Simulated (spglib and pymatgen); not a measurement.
# Ho2Mg in Cmcm

Space group Cmcm (No. 63); a = 3.669 Å, b = 17.073 Å, c = 5.409 Å, α = 90.00°, β = 90.00°, γ = 90.00°

```tsv
atom	site	symmetry	x	y	z
Ho	4c	m2m	0.0000	0.0917	0.7500
Ho	4c	m2m	0.0000	0.2271	0.2500
Mg	4c	m2m	0.0000	0.5665	0.2500
```

In the conventional cell, repeated periodically, the Ho atom at (0.0000, 0.0917, 0.7500) of the first cell is removed; no atom relaxes.

### Question
What space group results, and how do the sites split?

### Answer
Orthorhombic, point group mm2 (order 4, from 8), Pearson symbol oP11. Geometry alone; nothing is said of energy. Sites in one of the equivalent settings:

Space group Pmm2 (No. 25); a = 3.669 Å, b = 5.409 Å, c = 17.073 Å, α = 90.00°, β = 90.00°, γ = 90.00°

```csv
atom,site,symmetry,x,y,z
Ho,1b,mm2,0.0000,0.5000,0.0917
Ho,1c,mm2,0.5000,0.0000,0.4083
Ho,1d,mm2,0.5000,0.5000,0.2729
Ho,1a,mm2,0.0000,0.0000,0.2271
Mg,1b,mm2,0.0000,0.5000,0.4335
Mg,1c,mm2,0.5000,0.0000,0.0665
Ho,1d,mm2,0.5000,0.5000,0.5917
Ho,1b,mm2,0.0000,0.5000,0.7729
Ho,1c,mm2,0.5000,0.0000,0.7271
Mg,1d,mm2,0.5000,0.5000,0.9335
Mg,1a,mm2,0.0000,0.0000,0.5665
```

Structure: Materials Project mp-863701, relaxed with DFT. By spglib and pymatgen, symprec 0.01 Å.
